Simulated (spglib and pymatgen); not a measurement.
Space group P-1 (No. 2); a = 6.9379 Å, b = 7.2025 Å, c = 10.7770 Å, α = 102.83°, β = 107.81°, γ = 95.43°

```csv
atom,site,symmetry,x,y,z
Lu,2i,1,0.6643,0.0991,0.7300
Lu,2i,1,0.6207,0.3345,0.2324
Mo,2i,1,0.2725,0.1839,0.8660
Mo,2i,1,0.2280,0.4146,0.3730
Br,2i,1,0.2655,0.0070,0.5210
Br,2i,1,0.8099,0.2789,0.0152
O,2i,1,0.3451,0.2667,0.0447
O,2i,1,0.0008,0.1123,0.7949
O,2i,1,0.6482,0.6264,0.2000
O,2i,1,0.5925,0.0127,0.1858
O,2i,1,0.0414,0.6550,0.6705
O,2i,1,0.2722,0.6082,0.3014
O,2i,1,0.3308,0.4995,0.5537
O,2i,1,0.3460,0.2183,0.2960
```

Which reflections appear in the electron diffraction pattern down [010]?

one of each Friedel pair, out to 0.50 1/Å (kinematic intensities, thin crystal, no double diffraction; above 0.5 % of the strongest):

| hkl | g (1/Å) | d (Å) | I (%) |
|---|---|---|---|
| 100 | 0.154 | 6.503 | 28 |
| 002 | 0.202 | 4.947 | 27 |
| 1 0 -2 | 0.209 | 4.791 | 7.3 |
| 2 0 -1 | 0.290 | 3.453 | 5.9 |
| 102 | 0.292 | 3.421 | 100 |
| 200 | 0.308 | 3.252 | 84 |
| 1 0 -4 | 0.381 | 2.624 | 4.9 |
| 103 | 0.383 | 2.608 | 11 |
| 004 | 0.404 | 2.474 | 17 |
| 2 0 -4 | 0.417 | 2.395 | 27 |
| 202 | 0.421 | 2.375 | 11 |
| 3 0 -2 | 0.437 | 2.289 | 7.1 |
| 3 0 -1 | 0.438 | 2.284 | 12 |
| 300 | 0.461 | 2.168 | 32 |
| 104 | 0.478 | 2.090 | 42 |
| 3 0 -4 | 0.501 | 1.997 | 8.1 |

Coordinates from mp-1194285 of the Materials Project (computed, not measured). (spglib and pymatgen; tolerance 0.01 Å.)
